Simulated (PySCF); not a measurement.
Gas-phase reaction: 3 GeH4 + SiH4 + 2 SiH ⇌ 3 H3SiGeH3

Computed with PySCF and rigid-rotor harmonic-oscillator thermochemistry at 1 bar. † marks an energy on the PBE0/def2-TZVP geometry and frequencies. MP2 and CCSD(T) freeze the core. Open shells (unrestricted): SiH (multiplicity 2); the rest are closed-shell singlets. Spin-orbit splitting is ignored; it lowers the true energy and changes the entropy of SiH. Ge: all electrons, no relativistic terms. MP2 isn't extrapolated to the basis-set limit. CCSD(T) isn't extrapolated to the basis-set limit. Warning, large T1 diagnostic: SiH (CCSD(T)/def2-TZVPP†).

```json
[
 {"level": "BLYP/def2-TZVP†", "ΔH°(298 K), kJ": "(withheld)"},
 {"level": "CCSD(T)/def2-TZVPP†", "ΔH°(298 K), kJ": "-666"},
 {"level": "MP2/def2-SVP†", "ΔH°(298 K), kJ": "(withheld)"},
 {"level": "PBE/def2-TZVP†", "ΔH°(298 K), kJ": "-695"},
 {"level": "ωB97M-V/def2-TZVP†", "ΔH°(298 K), kJ": "-684"}
]
```

**Question.** Complete the blanks.

**Answer.** 
- BLYP/def2-TZVP†, ΔH°(298 K), kJ: -617
- MP2/def2-SVP†, ΔH°(298 K), kJ: -655
